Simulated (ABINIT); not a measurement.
Worked example: self-consistent single point of Na2S (Fm-3m, 3 atoms in the cell) in ABINIT.

Computed with PBE, PAW (JTH v2.0 PBE PAW) (plane waves; ABINIT).

```xyz
3
Lattice="0.0000 3.2498 3.2498 3.2498 0.0000 3.2498 3.2498 3.2498 0.0000" Properties=species:S:1:pos:R:3 pbc="T T T"
Na     1.6249     1.6249     1.6249
Na     4.8747     4.8747     4.8747
S      0.0000     0.0000     0.0000
```

Reference input (self-consistent single point, DFT, PBE, plane waves, PAW (JTH v2.0 PBE PAW)): pseudos = [Na.GGA_PBE-JTH.xml, S.GGA_PBE-JTH.xml]; ecut = 816 eV; pawecutdg = 1633 eV; pawxcdev = 0; occopt = 3; tsmear = 0.05 eV; ngkpt = 8 8 8; nshiftk = 1; shiftk = 0 0 0; potentials = JTH v2.0 PBE PAW; nband = 17; kptopt = 1. This run's input differs from it in these lines:

```diff
@@ -16,4 +16,4 @@
          0.0000000000    0.0000000000    0.0000000000
-ecut 816 eV
-pawecutdg 1633 eV
+ecut 1225 eV
+pawecutdg 2449 eV
 pawxcdev 0
```

The program printed (abridged):

```
--- !BeginCycle
solver: {iscf: 17, nstep: 60, nline: 4, wfoptalg: 10, }
tolerances: {toldfe: 1.00E-09, }
...

     iter   Etot(hartree)      deltaE(h)  residm     nres2
 ETOT  1  -106.56489341327    -1.066E+02 2.417E-01 1.828E+01
 ETOT  2  -106.66609086415    -1.012E-01 2.461E-02 4.548E+00
 ETOT  3  -106.66459513419     1.496E-03 5.857E-03 1.329E+00
 ETOT  4  -106.66455505318     4.008E-05 4.774E-03 1.836E-01
 ETOT  5  -106.66482999821    -2.749E-04 9.464E-05 1.070E-02
   [... 2 lines left out ...]
 ETOT  8  -106.66492393827    -6.963E-07 4.224E-05 1.117E-06
 ETOT  9  -106.66492394103    -2.756E-09 3.574E-05 1.541E-07
 ETOT 10  -106.66492394120    -1.666E-10 2.594E-05 1.436E-08
 ETOT 11  -106.66492394121    -1.226E-11 2.543E-05 6.490E-10
 At SCF step   11, etot is converged :
  for the second time, diff in etot=  1.226E-11 < toldfe=  1.000E-09

 Cartesian components of stress tensor (hartree/bohr^3)
  sigma(1 1)= -3.77241555E-05  sigma(3 2)=  0.00000000E+00
  sigma(2 2)= -3.77241555E-05  sigma(3 1)=  0.00000000E+00
  sigma(3 3)= -3.77241555E-05  sigma(2 1)=  0.00000000E+00

 ----iterations are completed or convergence reached----

 reduced coordinates (array xred) for    3 atoms
       0.250000000000      0.250000000000      0.250000000000
       0.750000000000      0.750000000000      0.750000000000
       0.000000000000      0.000000000000      0.000000000000
 cartesian forces (eV/Angstrom) at end:
    1      0.00000000000000    -0.00000000000000    -0.00000000000000
    2     -0.00000000000000     0.00000000000000     0.00000000000000
   [... lines left out ...]
 Fermi (or HOMO) energy (eV) =   1.28016   Average Vxc (eV)=  -7.78816
   [... lines left out ...]
'-kT*entropy'       : -2.03562081821215E-14
total_energy        : -1.06664921712570E+02
total_energy_eV     : -2.90250012911759E+03
...

-Cartesian components of stress tensor (GPa)         [Pressure=  1.1099E+00 GPa]
- sigma(1 1)= -1.10988279E+00  sigma(3 2)=  0.00000000E+00
- sigma(2 2)= -1.10988279E+00  sigma(3 1)=  0.00000000E+00
- sigma(3 3)= -1.10988279E+00  sigma(2 1)=  0.00000000E+00

 Calculation completed.
```

The run converged in 11 iterations. Against the reference run the free energy goes down by 8.1 meV/atom, the pressure goes from 0.74 to 1.11 GPa and the gap on the mesh stays at 2.529 eV.

The starting cell comes from a database of computed structures (which also holds hypothetical and non-ambient phases and stackings), without a prior relaxation at this level. Its lattice was rescaled by a random factor within 2.5 % of one.

Cost on one core of a shared machine: roughly 2 min.
